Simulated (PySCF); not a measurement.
A run for PySCF: R-B3LYP/3-21G on C2H6BBr (SMILES CCBBr), a point of a torsion scan.

```python
from pyscf import gto, scf, dft, mp
from pyscf.data.elements import chemcore

mol = gto.M(
    atom='''
    C    -0.87608193    0.75045224   -0.09206145
    C    -0.22140739   -0.64536136   -0.15898074
    B     1.29075490   -0.53842775    0.27769941
    Br    2.60715124   -0.20305295   -0.99518951
    H    -0.82038948    1.15279132    0.91751311
    H    -1.92254724    0.68769688   -0.38086765
    H    -0.37533227    1.44273913   -0.76663326
    H    -0.33834180   -1.01604800   -1.18098721
    H    -0.78995439   -1.31150721    0.49445872
    H     1.62309217   -0.60565344    1.40027377
    ''',
    basis='3-21g',
    charge=0, spin=0, verbose=3, max_memory=1800)
mf = dft.RKS(mol, xc='b3lyp')
mf.conv_tol = 1e-8
mf.max_cycle = 100
mf.kernel()
if not mf.converged:
    mf = mf.newton().run(mf.mo_coeff, mf.mo_occ)
```

Problem. Give the final energy of this run.

Solution. -2665.9280 hartree.
